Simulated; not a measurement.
```cif
data_Nb2P2
_chemical_formula_sum 'Nb2 P2'
_space_group_name_H-M_alt 'P63/mmc'
_space_group_IT_number 194
_space_group_name_Hall '-P 6c 2c'
_cell_length_a 3.28664
_cell_length_b 3.28664
_cell_length_c 6.67988
_cell_angle_alpha 90.000
_cell_angle_beta 90.000
_cell_angle_gamma 120.000
loop_
_atom_site_label
_atom_site_type_symbol
_atom_site_symmetry_multiplicity
_atom_site_Wyckoff_symbol
_atom_site_fract_x
_atom_site_fract_y
_atom_site_fract_z
_atom_site_occupancy
Nb1 Nb 2 a 0.00000 0.00000 0.00000 1
P1 P 2 c 0.33333 0.66667 0.25000 1
```

Do the factor-group analysis of the Γ-point phonons.

Point group 6/mmm, 4 atoms in the primitive cell, 12 modes. Γ = B1g + E2g + 2A2u + B2u + 2E1u + E2u. Acoustic: A2u + E1u. IR active: A2u + E1u. Raman active: E2g. Silent: B1g + B2u + E2u. (Labels as in phonopy's character tables, standard setting.)

Which tensor components does the point group allow?


```
Quantity                                                                               Result
------------------------  -------------------------------------------------------------------
Point group                                                                             6/mmm
Centre of inversion                                                                       yes
Chiral (Sohncke) group                                                                     no
Spontaneous polarisation                                                            forbidden
Dielectric tensor                                       2 independent; non-zero ε11, ε22, ε33
Piezoelectric tensor                                                                 all zero
Elastic tensor            5 independent; non-zero C11, C12, C13, C22, C23, C33, C44, C55, C66
```

(Cartesian frame: a along x, b in the xy plane; Voigt indices.)

The structure was relaxed: HSE06, not spin-polarised, no dispersion term. These elements were put into this structure type; it need not be a real phase. By spglib and pymatgen, symprec 0.01 Å.
